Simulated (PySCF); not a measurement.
PySCF job for disilene (H₄Si₂), SMILES [SiH2]=[SiH2], ωB97X/def2-TZVPD. The structure is a stationary point at B3LYP-D3(BJ)/def2-TZVP.

```python
import numpy as np
from pyscf import gto, scf, dft, lo
from pyscf.data import radii
from pyscf.prop.polarizability import rks as pol

mol = gto.M(
    atom='''
    Si   -1.07737477   -0.06701503    0.00000000
    Si    1.07737477    0.06701503   -0.00000000
    H    -1.82190852    0.27740256    1.22985107
    H    -1.82190853    0.27740256   -1.22985106
    H     1.82190852   -0.27740256   -1.22985107
    H     1.82190853   -0.27740256    1.22985106
    ''',
    basis='def2-TZVPD',
    charge=0,
    spin=0,
    symmetry=True,
    max_memory=1600,
    verbose=4,
)
mf = dft.RKS(mol, xc='wb97x').density_fit(auxbasis='def2-universal-jkfit')
mf.grids.level = 3
mf.conv_tol = 1e-10
mf.max_cycle = 100
mf.kernel()
mf.analyze()

dm = mf.make_rdm1()
dma, dmb = (dm[0], dm[1]) if dm.ndim == 3 else (dm / 2, dm / 2)
S, Zs, sl = mol.intor('int1e_ovlp'), mol.atom_charges(), mol.aoslice_by_atom()[:, 2:]
def atom_sum(d, blocks=sl):
    return np.array([d[p0:p1].sum() for p0, p1 in blocks])
pop = {'Mulliken': (atom_sum(np.diag(dma @ S)), atom_sum(np.diag(dmb @ S)))}
for name, c in (('lowdin', lo.orth_ao(mol, 'lowdin', pre_orth_ao=None)), ('meta_lowdin', lo.orth_ao(mol, 'meta_lowdin'))):
    c = S @ c
    pop[name] = (atom_sum(np.diag(c.T @ dma @ c)), atom_sum(np.diag(c.T @ dmb @ c)))
orbo = mf.mo_coeff[:, mf.mo_occ > 0]
c = S @ lo.vec_lowdin(lo.iao.iao(mol, orbo), S)
ref = lo.iao.reference_mol(mol).aoslice_by_atom()[:, 2:]
pop['IAO'] = (atom_sum(np.diag(c.T @ dma @ c), ref), atom_sum(np.diag(c.T @ dmb @ c), ref))
for name, (a, b) in pop.items():
    print(name, 'charges', (Zs - a - b).round(4), 'spin', (a - b).round(4))
PS, RS = (dma + dmb) @ S, (dma - dmb) @ S
mayer = np.array([[(PS[a:b, c:d] * PS[c:d, a:b].T + RS[a:b, c:d] * RS[c:d, a:b].T).sum() for c, d in sl] for a, b in sl])
c = S @ lo.orth_ao(mol, 'lowdin', pre_orth_ao=None)
wa, wb = c.T @ dma @ c, c.T @ dmb @ c
wiberg = np.array([[2 * (wa[a:b, e:f]**2 + wb[a:b, e:f]**2).sum() for e, f in sl] for a, b in sl])
for i in range(mol.natm):
    for j in range(i):
        if max(mayer[i, j], wiberg[i, j]) > 0.1:
            print(f'bond order {mol.atom_symbol(j)}{j + 1}-{mol.atom_symbol(i)}{i + 1}: Mayer {mayer[i, j]:.3f}, Wiberg (Lowdin) {wiberg[i, j]:.3f}')
# multipoles about the centre of nuclear charge
Zn = np.array([gto.charge(mol.atom_pure_symbol(i)) for i in range(mol.natm)])
O = Zn @ mol.atom_coords() / Zn.sum()
R = mol.atom_coords() - O
with mol.with_common_orig(O):
    r, rr = mol.intor('int1e_r'), mol.intor('int1e_rr').reshape(3, 3, mol.nao, mol.nao)
dip = (Zs @ R - np.einsum('xij,ij->x', r, dma + dmb)) * 2.541746473
q2 = np.einsum('a,ax,ay->xy', Zs, R, R) - np.einsum('xyij,ij->xy', rr, dma + dmb)
quad = (1.5 * q2 - 0.5 * np.trace(q2) * np.eye(3)) * 1.3450342
print('dipole / D', dip.round(4), 'traceless quadrupole (Buckingham) / D A', quad.round(4))
# charges fitted to the electrostatic potential on shells of 1.4 to 2.0 van der Waals radii
rv = radii.VDW[Zn]
leb = dft.LebedevGrid.MakeAngularGrid(50)[:, :3]
pts = np.vstack([p for s in (1.4, 1.6, 1.8, 2.0) for i in range(mol.natm) for p in [mol.atom_coord(i) + s * rv[i] * leb]
                 for p in [p[(np.linalg.norm(p[:, None] - mol.atom_coords(), axis=2) >= s * rv - 1e-6).all(1)]]])
A = 1 / np.linalg.norm(pts[:, None] - mol.atom_coords(), axis=2)
V = A @ Zs - np.hstack([np.einsum('gij,ij->g', mol.intor('int1e_grids', grids=p), dma + dmb) for p in np.array_split(pts, 40)])
n = mol.natm
esp = np.linalg.solve(np.block([[A.T @ A, np.ones((n, 1))], [np.ones((1, n)), np.zeros((1, 1))]]), np.r_[A.T @ V, mol.charge])[:n]
print('ESP charges', esp.round(4))
p = pol.Polarizability(mf)
p.max_cycle_cphf = 60
try:
    alpha = p.polarizability()
except RuntimeError as err:
    print('polarisability failed:', err)
```

Program output:

```
PySCF version 2.14.0

[INPUT] verbose = 4
[INPUT] num. atoms = 6
[INPUT] num. electrons = 32
[INPUT] charge = 0
[INPUT] spin (= nelec alpha-beta = 2S) = 0
[INPUT] symmetry True subgroup None
[INPUT] Mole.unit = angstrom
[INPUT] Symbol           X                Y                Z      unit          X                Y                Z       unit  Magmom
[INPUT]  1 Si    -1.077374770000  -0.067015030000   0.000000000000 AA   -2.035943248816  -0.126640052930   0.000000000000 Bohr   0.0
[INPUT]  2 Si     1.077374770000   0.067015030000   0.000000000000 AA    2.035943248816   0.126640052930   0.000000000000 Bohr   0.0
[INPUT]  3 H     -1.821908520000   0.277402560000   1.229851070000 AA   -3.442908126812   0.524214864653   2.324081696303 Bohr   0.0
[INPUT]  4 H     -1.821908530000   0.277402560000  -1.229851060000 AA   -3.442908145709   0.524214864653  -2.324081677406 Bohr   0.0
[INPUT]  5 H      1.821908520000  -0.277402560000  -1.229851070000 AA    3.442908126812  -0.524214864653  -2.324081696303 Bohr   0.0
[INPUT]  6 H      1.821908530000  -0.277402560000   1.229851060000 AA    3.442908145709  -0.524214864653   2.324081677406 Bohr   0.0

nuclear repulsion = 78.4323852641605
point group symmetry = C2h
symmetry origin: [-1.38777878e-17  0.00000000e+00  0.00000000e+00]
symmetry axis x: [ 1.00000000e+00  2.54132255e-09 -2.98056351e-10]
symmetry axis y: [ 2.54132255e-09 -1.00000000e+00  9.87799288e-10]
symmetry axis z: [2.98056349e-10 9.87799285e-10 1.00000000e+00]
num. orbitals of irrep Ag = 38
num. orbitals of irrep Bg = 23
num. orbitals of irrep Au = 23
num. orbitals of irrep Bu = 38
number of shells = 50
number of NR pGTOs = 182
number of NR cGTOs = 122
basis = def2-TZVPD
ecp = {}


[settings echo left out]
init E= -581.117523776892
HOMO (Bu) = -0.211751808388451  LUMO (Ag) = -0.0658136475107192  gap/eV = 3.97118
cycle= 1 E= -581.304375821698  delta_E= -0.187  |g|= 0.166  |ddm|= 1.76
HOMO (Bu) = -0.3080176349347  LUMO (Ag) = -0.024254699544521  gap/eV = 7.72158
[...]
MO #18 (Bu #7), energy= 0.0676647244903759 occ= 0
MO #19 (Ag #8), energy= 0.0706122674574452 occ= 0
MO #20 (Au #3), energy= 0.0722346332005683 occ= 0
MO #21 (Ag #9), energy= 0.0968135650604669 occ= 0
MO #22 (Bg #3), energy= 0.112610512858997 occ= 0
MO #23 (Bu #8), energy= 0.118416024863416 occ= 0
MO #24 (Ag #10), energy= 0.130634839064129 occ= 0
MO #25 (Bu #9), energy= 0.144267610402373 occ= 0
MO #26 (Bg #4), energy= 0.147417803770716 occ= 0
MO #27 (Au #4), energy= 0.149595761238986 occ= 0
MO #28 (Bu #10), energy= 0.161010325725968 occ= 0
MO #29 (Ag #11), energy= 0.175828406242248 occ= 0
MO #30 (Au #5), energy= 0.185504215851944 occ= 0
MO #31 (Bu #11), energy= 0.215481654113639 occ= 0
MO #32 (Bu #12), energy= 0.218130635037109 occ= 0
MO #33 (Au #6), energy= 0.238708286434075 occ= 0
MO #34 (Ag #12), energy= 0.238997452531413 occ= 0
MO #35 (Bu #13), energy= 0.253276428104982 occ= 0
MO #36 (Bg #5), energy= 0.276144458876943 occ= 0
MO #37 (Ag #13), energy= 0.276769573030357 occ= 0
MO #38 (Bg #6), energy= 0.305776516279166 occ= 0
MO #39 (Bu #14), energy= 0.312389476413665 occ= 0
MO #40 (Bg #7), energy= 0.313958699608969 occ= 0
MO #41 (Au #7), energy= 0.321535409120678 occ= 0
MO #42 (Ag #14), energy= 0.327832091868792 occ= 0
MO #43 (Bu #15), energy= 0.329701108739387 occ= 0
MO #44 (Bg #8), energy= 0.362897916795188 occ= 0
MO #45 (Ag #15), energy= 0.371806409708982 occ= 0
MO #46 (Ag #16), energy= 0.377663008637621 occ= 0
MO #47 (Bu #16), energy= 0.381908045307192 occ= 0
MO #48 (Au #8), energy= 0.386298801931573 occ= 0
MO #49 (Bu #17), energy= 0.431808581404077 occ= 0
MO #50 (Ag #17), energy= 0.440720857374281 occ= 0
MO #51 (Ag #18), energy= 0.450365895458339 occ= 0
MO #52 (Au #9), energy= 0.460054502807666 occ= 0
MO #53 (Bg #9), energy= 0.462764932029436 occ= 0
MO #54 (Au #10), energy= 0.508958847222727 occ= 0
MO #55 (Ag #19), energy= 0.522155417248579 occ= 0
MO #56 (Bu #18), energy= 0.527245886086225 occ= 0
MO #57 (Au #11), energy= 0.546310250688703 occ= 0
MO #58 (Ag #20), energy= 0.556265935882809 occ= 0
MO #59 (Bg #10), energy= 0.560647519234719 occ= 0
MO #60 (Bu #19), energy= 0.563007722488241 occ= 0
MO #61 (Bg #11), energy= 0.5992206942862 occ= 0
MO #62 (Ag #21), energy= 0.617087404941053 occ= 0
MO #63 (Bu #20), energy= 0.653695735737394 occ= 0
MO #64 (Ag #22), energy= 0.732500032056693 occ= 0
MO #65 (Bu #21), energy= 0.746318190914462 occ= 0
MO #66 (Bg #12), energy= 0.775258531384521 occ= 0
MO #67 (Bu #22), energy= 0.812443944448695 occ= 0
MO #68 (Au #12), energy= 0.823331045724573 occ= 0
MO #69 (Ag #23), energy= 1.0520542786974 occ= 0
MO #70 (Au #13), energy= 1.06105303676098 occ= 0
MO #71 (Bu #23), energy= 1.06804286060151 occ= 0
MO #72 (Bg #13), energy= 1.09175064128722 occ= 0
MO #73 (Ag #24), energy= 1.11261184196662 occ= 0
MO #74 (Au #14), energy= 1.13611683359126 occ= 0
MO #75 (Bu #24), energy= 1.15260685174055 occ= 0
MO #76 (Au #15), energy= 1.20665351015739 occ= 0
MO #77 (Ag #25), energy= 1.21564424562874 occ= 0
MO #78 (Ag #26), energy= 1.22610909196434 occ= 0
MO #79 (Bg #14), energy= 1.23359695418383 occ= 0
MO #80 (Bu #25), energy= 1.24411816747397 occ= 0
MO #81 (Bg #15), energy= 1.2514492237269 occ= 0
MO #82 (Bu #26), energy= 1.26445661460421 occ= 0
MO #83 (Au #16), energy= 1.28851560157362 occ= 0
MO #84 (Bg #16), energy= 1.30245698293828 occ= 0
MO #85 (Bu #27), energy= 1.32196013540253 occ= 0
MO #86 (Ag #27), energy= 1.32315792563373 occ= 0
MO #87 (Au #17), energy= 1.4039539500141 occ= 0
MO #88 (Ag #28), energy= 1.40627629107366 occ= 0
MO #89 (Bu #28), energy= 1.41273671008747 occ= 0
MO #90 (Bu #29), energy= 1.45378913962945 occ= 0
MO #91 (Ag #29), energy= 1.46902965304013 occ= 0
MO #92 (Bg #17), energy= 1.5718097898542 occ= 0
MO #93 (Au #18), energy= 1.63651092164836 occ= 0
MO #94 (Bu #30), energy= 1.64194630984275 occ= 0
MO #95 (Bg #18), energy= 1.69359596773615 occ= 0
MO #96 (Ag #30), energy= 1.76554395205322 occ= 0
MO #97 (Ag #31), energy= 1.90292045301724 occ= 0
MO #98 (Bu #31), energy= 1.9272109366114 occ= 0
MO #99 (Bu #32), energy= 1.95984408446919 occ= 0
MO #100 (Ag #32), energy= 1.9830821966773 occ= 0
MO #101 (Au #19), energy= 2.07382285775221 occ= 0
MO #102 (Ag #33), energy= 2.07619981949804 occ= 0
MO #103 (Bu #33), energy= 2.08393992937716 occ= 0
MO #104 (Bg #19), energy= 2.09003794236377 occ= 0
MO #105 (Au #20), energy= 2.19173533479144 occ= 0
MO #106 (Bg #20), energy= 2.33767283122151 occ= 0
MO #107 (Bg #21), energy= 2.55496261691912 occ= 0
MO #108 (Au #21), energy= 2.58079808122176 occ= 0
MO #109 (Ag #34), energy= 2.58848122141298 occ= 0
MO #110 (Bu #34), energy= 2.61925796363574 occ= 0
MO #111 (Ag #35), energy= 2.83941533862396 occ= 0
MO #112 (Bu #35), energy= 2.97756702930002 occ= 0
MO #113 (Au #22), energy= 3.06234705862923 occ= 0
MO #114 (Bg #22), energy= 3.08002237312417 occ= 0
MO #115 (Bu #36), energy= 6.20156002435795 occ= 0
MO #116 (Ag #36), energy= 6.26559679465093 occ= 0
MO #117 (Bg #23), energy= 6.38767294917933 occ= 0
MO #118 (Au #23), energy= 6.40790013134879 occ= 0
MO #119 (Ag #37), energy= 6.43086224956186 occ= 0
MO #120 (Bu #37), energy= 6.55317399971694 occ= 0
MO #121 (Ag #38), energy= 10.2560345614327 occ= 0
MO #122 (Bu #38), energy= 10.8696257883464 occ= 0
 ** Mulliken pop on meta-lowdin orthogonal AOs  **
 ** Mulliken pop  **
pop of  0 Si 1s           1.99999
pop of  0 Si 2s           1.99969
pop of  0 Si 3s           1.14228
pop of  0 Si 4s           0.00337
pop of  0 Si 5s           0.00015
pop of  0 Si 6s           0.00016
pop of  0 Si 2px          1.99986
pop of  0 Si 2py          1.99984
pop of  0 Si 2pz          1.99986
pop of  0 Si 3px          0.87325
pop of  0 Si 3py          0.96454
pop of  0 Si 3pz          0.84818
pop of  0 Si 4px          0.00845
pop of  0 Si 4py          0.00065
pop of  0 Si 4pz          0.00842
pop of  0 Si 5px          0.00021
pop of  0 Si 5py          0.00008
pop of  0 Si 5pz          0.00040
pop of  0 Si 6px          0.00003
pop of  0 Si 6py          0.00004
pop of  0 Si 6pz          0.00005
pop of  0 Si 3dxy         0.00902
pop of  0 Si 3dyz         0.00232
pop of  0 Si 3dz^2        0.00724
pop of  0 Si 3dxz         0.00476
pop of  0 Si 3dx2-y2      0.00415
pop of  0 Si 4dxy         0.00018
pop of  0 Si 4dyz         0.00022
pop of  0 Si 4dz^2        0.00071
pop of  0 Si 4dxz         0.00385
pop of  0 Si 4dx2-y2      0.00018
pop of  0 Si 5dxy         0.00003
pop of  0 Si 5dyz         0.00006
pop of  0 Si 5dz^2        0.00023
pop of  0 Si 5dxz         0.00032
pop of  0 Si 5dx2-y2      0.00017
pop of  0 Si 4f-3         0.00074
pop of  0 Si 4f-2         0.00004
pop of  0 Si 4f-1         0.00013
pop of  0 Si 4f+0         0.00008
pop of  0 Si 4f+1         0.00115
pop of  0 Si 4f+2         0.00035
pop of  0 Si 4f+3         0.00050
pop of  1 Si 1s           1.99999
pop of  1 Si 2s           1.99969
pop of  1 Si 3s           1.14228
pop of  1 Si 4s           0.00337
pop of  1 Si 5s           0.00015
pop of  1 Si 6s           0.00016
pop of  1 Si 2px          1.99986
pop of  1 Si 2py          1.99984
pop of  1 Si 2pz          1.99986
pop of  1 Si 3px          0.87325
pop of  1 Si 3py          0.96454
pop of  1 Si 3pz          0.84818
pop of  1 Si 4px          0.00845
pop of  1 Si 4py          0.00065
pop of  1 Si 4pz          0.00842
pop of  1 Si 5px          0.00021
pop of  1 Si 5py          0.00008
pop of  1 Si 5pz          0.00040
pop of  1 Si 6px          0.00003
pop of  1 Si 6py          0.00004
pop of  1 Si 6pz          0.00005
pop of  1 Si 3dxy         0.00902
pop of  1 Si 3dyz         0.00232
pop of  1 Si 3dz^2        0.00724
pop of  1 Si 3dxz         0.00476
pop of  1 Si 3dx2-y2      0.00415
pop of  1 Si 4dxy         0.00018
pop of  1 Si 4dyz         0.00022
pop of  1 Si 4dz^2        0.00071
pop of  1 Si 4dxz         0.00385
pop of  1 Si 4dx2-y2      0.00018
pop of  1 Si 5dxy         0.00003
pop of  1 Si 5dyz         0.00006
pop of  1 Si 5dz^2        0.00023
pop of  1 Si 5dxz         0.00032
pop of  1 Si 5dx2-y2      0.00017
pop of  1 Si 4f-3         0.00074
pop of  1 Si 4f-2         0.00004
pop of  1 Si 4f-1         0.00013
pop of  1 Si 4f+0         0.00008
pop of  1 Si 4f+1         0.00115
pop of  1 Si 4f+2         0.00035
pop of  1 Si 4f+3         0.00050
pop of  2 H 1s            1.04737
pop of  2 H 2s            0.00304
pop of  2 H 3s            0.00025
pop of  2 H 2px           0.00153
pop of  2 H 2py           0.00021
pop of  2 H 2pz           0.00286
pop of  2 H 3px           0.00097
pop of  2 H 3py           0.00013
pop of  2 H 3pz           0.00068
pop of  3 H 1s            1.04737
pop of  3 H 2s            0.00304
pop of  3 H 3s            0.00025
pop of  3 H 2px           0.00153
pop of  3 H 2py           0.00021
pop of  3 H 2pz           0.00286
pop of  3 H 3px           0.00097
pop of  3 H 3py           0.00013
pop of  3 H 3pz           0.00068
pop of  4 H 1s            1.04737
pop of  4 H 2s            0.00304
pop of  4 H 3s            0.00025
pop of  4 H 2px           0.00153
pop of  4 H 2py           0.00021
pop of  4 H 2pz           0.00286
pop of  4 H 3px           0.00097
pop of  4 H 3py           0.00013
pop of  4 H 3pz           0.00068
pop of  5 H 1s            1.04737
pop of  5 H 2s            0.00304
pop of  5 H 3s            0.00025
pop of  5 H 2px           0.00153
pop of  5 H 2py           0.00021
pop of  5 H 2pz           0.00286
pop of  5 H 3px           0.00097
pop of  5 H 3py           0.00013
pop of  5 H 3pz           0.00068
 [note: PySCF takes these on meta-Lowdin orbitals]
 ** Mulliken atomic charges  **
charge of    0Si =      0.11409
charge of    1Si =      0.11409
charge of    2H =     -0.05704
charge of    3H =     -0.05704
charge of    4H =     -0.05704
charge of    5H =     -0.05704
Dipole moment(X, Y, Z, Debye):  0.00000, -0.00000, -0.00000
Mulliken charges [ 0.0848  0.0848 -0.0424 -0.0424 -0.0424 -0.0424] spin [0. 0. 0. 0. 0. 0.]
lowdin charges [ 0.328  0.328 -0.164 -0.164 -0.164 -0.164] spin [0. 0. 0. 0. 0. 0.]
meta_lowdin charges [ 0.1141  0.1141 -0.057  -0.057  -0.057  -0.057 ] spin [0. 0. 0. 0. 0. 0.]
IAO charges [ 0.1721  0.1721 -0.0861 -0.0861 -0.0861 -0.0861] spin [0. 0. 0. 0. 0. 0.]
bond order Si1-Si2: Mayer 1.685, Wiberg (Lowdin) 1.837
bond order Si1-H3: Mayer 0.954, Wiberg (Lowdin) 1.035
bond order Si2-H3: Mayer 0.026, Wiberg (Lowdin) 0.227
bond order Si1-H4: Mayer 0.954, Wiberg (Lowdin) 1.035
bond order Si2-H4: Mayer 0.026, Wiberg (Lowdin) 0.227
bond order H3-H4: Mayer 0.007, Wiberg (Lowdin) 0.139
bond order Si1-H5: Mayer 0.026, Wiberg (Lowdin) 0.227
bond order Si2-H5: Mayer 0.954, Wiberg (Lowdin) 1.035
bond order Si1-H6: Mayer 0.026, Wiberg (Lowdin) 0.227
bond order Si2-H6: Mayer 0.954, Wiberg (Lowdin) 1.035
bond order H5-H6: Mayer 0.007, Wiberg (Lowdin) 0.139
dipole / D [ 0.  0. -0.] traceless quadrupole (Buckingham) / D A [[ 3.4909  1.2078 -0.    ]
 [ 1.2078 -3.295   0.    ]
 [-0.      0.     -0.1959]]
ESP charges [-0.1347 -0.1347  0.0673  0.0673  0.0673  0.0673]
Isotropic polarizability 76.0987302974
Polarizability anisotropy 42.8915043424
```

The run converged.

Cost: roughly 17 core-seconds.
